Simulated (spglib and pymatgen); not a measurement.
## ZrVCo structure problem

```cif
data_Co8V8Zr8
_chemical_formula_sum 'Zr8 V8 Co8'
_space_group_name_H-M_alt 'Amm2'
_space_group_IT_number 38
_space_group_name_Hall 'A 2 -2'
_cell_length_a 8.05905
_cell_length_b 5.11038
_cell_length_c 8.84597
_cell_angle_alpha 90.000
_cell_angle_beta 90.000
_cell_angle_gamma 90.000
loop_
_space_group_symop_operation_xyz
  'x, y, z'
  '-x, -y, z'
  '-x, y, z'
  'x, -y, z'
  'x, y+1/2, z+1/2'
  '-x, -y+1/2, z+1/2'
  '-x, y+1/2, z+1/2'
  'x, -y+1/2, z+1/2'
loop_
_atom_site_label
_atom_site_type_symbol
_atom_site_symmetry_multiplicity
_atom_site_Wyckoff_symbol
_atom_site_fract_x
_atom_site_fract_y
_atom_site_fract_z
_atom_site_occupancy
Zr1 Zr 4 c 0.32195 0.00000 0.66412 1
Zr2 Zr 4 c 0.19666 0.00000 0.33311 1
V1 V 4 d 0.00000 0.25170 0.08905 1
V2 V 4 c 0.26219 0.00000 0.99651 1
Co1 Co 2 b 0.50000 0.50000 0.67195 1
Co2 Co 4 e 0.50000 0.24612 0.41442 1
Co3 Co 2 a 0.00000 0.00000 0.83369 1
```

**Question.** Compute the powder pattern for Cu Kα radiation (λ = 1.54184 Å).

**Answer.** Simulated powder pattern, Cu Kα, λ = 1.54184 Å (kinematic, ideal powder, no thermal factors, no anomalous dispersion; the 30 strongest lines at most, above 1 %, up to 2θ = 90°):

| 2θ (°) | I/Imax (%) | hkl |
|---|---|---|
| 10.98 | 5.5 | (100) |
| 29.99 | 7.3 | (211) |
| 35.12 | 20 | (020) |
| 35.14 | 35 | (013) |
| 39.23 | 100 | (311)+(302) |
| 40.78 | 12 | (022) |
| 40.80 | 7.5 | (004) |
| 41.86 | 37 | (220) |
| 41.88 | 81 | (213) |
| 42.36 | 62 | (122) |
| 42.38 | 29 | (104) |
| 44.99 | 14 | (400) |
| 46.84 | 5.2 | (222) |
| 49.72 | 8.7 | (411)+(402) |
| 61.20 | 6.2 | (511)+(502) |
| 63.02 | 6.1 | (033) |
| 65.77 | 14 | (331) |
| 65.78 | 11 | (324) |
| 65.79 | 14 | (315) |
| 67.64 | 18 | (233) |
| 67.67 | 8.1 | (206) |
| 72.56 | 22 | (522) |
| 72.58 | 10 | (504) |
| 74.23 | 9.7 | (040) |
| 74.27 | 19 | (026) |
| 84.36 | 6.1 | (622) |
| 87.35 | 6.1 | (342) |
| 87.37 | 6.6 | (335) |
| 87.39 | 6.3 | (317) |
| 89.40 | 6.0 | (144) |

Structure: Materials Project mp-1215194, relaxed with DFT. Worked out with spglib and pymatgen to 0.01 Å.
